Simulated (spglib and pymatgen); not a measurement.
## KFeSeS structure problem

```cif
data_Fe4K4S4Se4
_chemical_formula_sum 'K4 Fe4 Se4 S4'
_space_group_name_H-M_alt 'C2'
_space_group_IT_number 5
_space_group_name_Hall 'C 2y'
_cell_length_a 7.18249
_cell_length_b 11.69568
_cell_length_c 5.48437
_cell_angle_alpha 90.000
_cell_angle_beta 112.889
_cell_angle_gamma 90.000
loop_
_atom_site_label
_atom_site_type_symbol
_atom_site_symmetry_multiplicity
_atom_site_Wyckoff_symbol
_atom_site_fract_x
_atom_site_fract_y
_atom_site_fract_z
_atom_site_occupancy
K1 K 2 b 0.50000 0.85807 0.50000 1
K2 K 2 a 0.00000 0.63872 0.00000 1
Fe1 Fe 2 b 0.50000 0.50328 0.50000 1
Fe2 Fe 2 a 0.00000 0.00554 0.00000 1
Se1 Se 4 c 0.30015 0.38878 0.14708 1
S1 S 4 c 0.18057 0.10841 0.34315 1
```

Question: List the strongest reflections for neutron radiation (λ = 1.5401 Å).

Answer: Simulated powder pattern, neutron, λ = 1.5401 Å (kinematic, ideal powder, no thermal factors, coherent scattering alone; the 30 strongest lines at most, above 1 %, up to 2θ = 90°):

| 2θ (°) | I/Imax (%) | hkl |
|---|---|---|
| 15.13 | 70 | (020) |
| 15.37 | 100 | (110) |
| 26.51 | 41 | (130) |
| 27.10 | 34 | (111) |
| 30.04 | 54 | (-2 2 1) |
| 31.02 | 20 | (220) |
| 34.83 | 25 | (131) |
| 40.16 | 56 | (-1 3 2) |
| 41.15 | 30 | (240) |
| 43.34 | 26 | (-3 1 2) |
| 43.68 | 27 | (112) |
| 47.30 | 37 | (330) |
| 51.28 | 45 | (-1 5 2) |
| 53.02 | 25 | (-4 0 2) |
| 53.46 | 24 | (202) |
| 53.97 | 13 | (-2 6 1) |
| 54.58 | 24 | (260) |
| 56.82 | 17 | (023) |
| 57.35 | 33 | (350) |
| 59.73 | 15 | (-2 6 2) |
| 59.86 | 14 | (062) |
| 63.57 | 16 | (080) |
| 68.34 | 20 | (-2 0 4) |
| 71.69 | 15 | (510) |
| 86.94 | 16 | (-5 3 4) |
| 87.33 | 19 | (-4 8 2) |
| 87.64 | 15 | (134) |
| 87.67 | 18 | (282) |
| 88.07 | 16 | (-3 9 2) |
| 88.30 | 17 | (192) |

Structure: Materials Project mp-1223522, relaxed with DFT. Analysis: spglib and pymatgen, 0.01 Å.
